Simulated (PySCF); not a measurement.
Computed shifts of a molecule C3H3BO3, PySCF with PBE0/pcSseg-1, GIAO, gas phase, equivalent atoms averaged, in ppm (number of nuclei): ¹³C: 219.8 (1), 176.4 (1), 89.9 (1). ¹H: 5.25 (1), 5.06 (1), 4.67 (1). References: ¹³C against TMS (σ = 186.3 ppm); ¹⁷O against H2O (σ = 334.2 ppm); ¹¹B against BF3 (σ = 88.8 ppm); ¹H against TMS (σ = 31.56 ppm), references at their B3LYP-D3(BJ)/def2-TZVP geometries, non-relativistic. Coordinates come from a PBE0-D3(BJ)/def2-SVP optimisation. The values are those of a single conformer.

Identify the compound among the candidates.
A) O=C(O)B1C=CO1
B) O=CB1OCC1=O
C) O=C1C=COB1O
D) C=C1OB(O)C1=O

D, C=C1OB(O)C1=O
